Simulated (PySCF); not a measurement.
Ligands exchanged one at a time, Si Br-OH. All species are isolated molecules in the gas phase. One relaxed conformer stands for each flexible species; it need not be the lowest. Strings in code marks are SMILES.

Level of theory: PySCF 2.14.0 with PBE-D3(BJ)/def2-TZVP // PBE0-D4/def2-TZVP. Excitations are Tamm–Dancoff values on a coarser integration grid. The basis has no diffuse functions, so Rydberg states are missing or too high.

```json
[
 {"species": "0 of 4 Br replaced by OH (`Br[Si](Br)(Br)Br`)", "S1 excitation (TDA) (eV)": "5.02", "S1 oscillator strength": "0.000"},
 {"species": "1 of 4 Br replaced by OH (`[Si](Br)(O)(Br)Br` (H–O–Si–Br torsion 180°))", "S1 excitation (TDA) (eV)": "5.52", "S1 oscillator strength": "0.000"},
 {"species": "2 of 4 Br replaced by OH (`O[Si](O)(Br)Br` (H–O–Si–Br torsion -66°, Br–Si–O–H torsion -46°))", "S1 excitation (TDA) (eV)": "6.15", "S1 oscillator strength": "0.011"},
 {"species": "3 of 4 Br replaced by OH", "S1 excitation (TDA) (eV)": "6.62", "S1 oscillator strength": "0.017"},
 {"species": "4 of 4 Br replaced by OH (`O[Si](O)(O)O`)", "S1 excitation (TDA) (eV)": "6.99", "S1 oscillator strength": "0.005"}
]
```
